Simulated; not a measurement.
C$_{4}$H$_{13}$N$_{2}$Si, charge -1, singlet, at a GFN2-xTB geometry (a state made from the parent by changing its charge) (a gas-phase anion, which may not be bound at this level). Base run: CAM-B3LYP/STO-3G run with an electronic-structure code.

Input for the program:
Input for the program:
```yaml
crystal:
  periodic: [false, false, false]
  atoms:
    - {symbol: C, position_ang: [-1.42356733, -0.50317195, -1.29333983]}
    - {symbol: C, position_ang: [-1.12009437, 0.24583731, 0.00573054]}
    - {symbol: C, position_ang: [-2.00597046, 1.51071663, 0.06140019]}
    - {symbol: C, position_ang: [-1.49765763, -0.65911200, 1.20153993]}
    - {symbol: N, position_ang: [0.25715410, 0.63380709, 0.02608513]}
    - {symbol: Si, position_ang: [1.62594158, -0.47994618, -0.27390115]}
    - {symbol: N, position_ang: [2.98803168, -0.22722780, 0.61603874]}
    - {symbol: H, position_ang: [-1.11288866, 0.10092950, -2.14187383]}
    - {symbol: H, position_ang: [-0.86667504, -1.43359474, -1.31608507]}
    - {symbol: H, position_ang: [-2.49031493, -0.71959030, -1.37558209]}
    - {symbol: H, position_ang: [-3.06485734, 1.25247131, 0.01521644]}
    - {symbol: H, position_ang: [-1.82223855, 2.05877230, 0.98532186]}
    - {symbol: H, position_ang: [-1.76479578, 2.16401320, -0.77502223]}
    - {symbol: H, position_ang: [-0.85044690, -1.53171978, 1.19730539]}
    - {symbol: H, position_ang: [-2.53952171, -0.97984225, 1.14812309]}
    - {symbol: H, position_ang: [-1.34115021, -0.12512472, 2.13871469]}
    - {symbol: H, position_ang: [0.44313845, 1.17268128, 0.86237928]}
    - {symbol: H, position_ang: [1.16617913, -1.87455213, 0.05335027]}
    - {symbol: H, position_ang: [1.59337074, -0.44360310, -1.78593726]}
    - {symbol: H, position_ang: [3.45445700, 0.66673101, 0.48185317]}
basis:
  gaussian:
    orbitals: STO-3G
hamiltonian:
  xc: cam_b3lyp
total_charge: -1
```

Variants of this job, named by their change:

```tsv
change	ΔE vs base (kcal/mol)	<S^2>
base	0.000	0.000
charge = -1; multiplicity = 3	159.2	2.008
charge = 0; multiplicity = 4; reference = restricted open-shell	132.4	3.750
charge = -2; multiplicity = 2	375.7	0.752
charge = 1; multiplicity = 1	118.4	0.000
charge = 0; multiplicity = 4	131.1	3.757
charge = 0; multiplicity = 2	-68.4	0.753
charge = -2; multiplicity = 2; reference = restricted open-shell	376.1	0.750
reference = unrestricted	0.000	0.000
charge = -1; multiplicity = 5	392.2	6.010
```

All states are at the same geometry, so the differences are vertical. Another spin state of an ion may lie lower. Anions depend strongly on diffuse functions, and one that lies above the neutral species isn't bound at this level. A row whose <S^2> is well above S(S+1) is a mixture of spin states.
